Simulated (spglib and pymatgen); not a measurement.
Total pair distribution g(r) of the ideal crystal, all pairs weighted alike, broadened by a Gaussian of σ = 0.08 Å:

| r (Å) | g(r) |
|---|---|
| 2.5 | 0.00 |
| 2.6 | 0.02 |
| 2.7 | 0.38 |
| 2.8 | 1.68 |
| 2.9 | 3.25 |
| 3.0 | 3.43 |
| 3.1 | 1.69 |
| 3.2 | 0.32 |
| 3.3 | 0.58 |
| 3.4 | 2.27 |
| 3.5 | 2.72 |
| 3.6 | 1.81 |
| 3.7 | 1.63 |
| 3.8 | 1.46 |
| 3.9 | 0.76 |
| 4.0 | 0.16 |
| 4.1 | 0.16 |
| 4.2 | 0.58 |
| 4.3 | 0.60 |
| 4.4 | 0.39 |
| 4.5 | 0.71 |
| 4.6 | 0.82 |
| 4.7 | 1.10 |
| 4.8 | 1.08 |
| 4.9 | 0.57 |
| 5.0 | 0.79 |
| 5.1 | 0.67 |
| 5.2 | 0.95 |
| 5.3 | 1.13 |
| 5.4 | 0.64 |
| 5.5 | 0.94 |
| 5.6 | 1.58 |
| 5.7 | 1.14 |
| 5.8 | 1.10 |
| 5.9 | 1.32 |
| 6.0 | 1.13 |

**Question.** To which candidate does the pair distribution belong?
A) Y3Ge5, Fdd2 (No. 43), a = 5.7688 Å, b = 17.3692 Å, c = 13.7398 Å, α = β = γ = 90.00°
B) Y2Pt, Pnma (No. 62), a = 7.1652 Å, b = 4.7861 Å, c = 8.8155 Å, α = β = γ = 90.00°
C) Y5Ge3, P6₃/mcm (No. 193), a = b = 8.4932 Å, c = 6.4454 Å, α = β = 90.00°, γ = 120.00°
D) YN, Fm-3m (No. 225), a = b = c = 4.8967 Å, α = β = γ = 90.00°

**Answer.** B, Y2Pt, Pnma (No. 62), a = 7.1652 Å, b = 4.7861 Å, c = 8.8155 Å, α = β = γ = 90.00°

Other candidates: Y3Ge5, DFT-relaxed, Materials Project mp-17118; YN, DFT-relaxed, Materials Project mp-2114; Y5Ge3, DFT-relaxed, Materials Project mp-17751.

Structure: Materials Project mp-1102657, relaxed with DFT. Worked out with spglib and pymatgen to 0.01 Å.
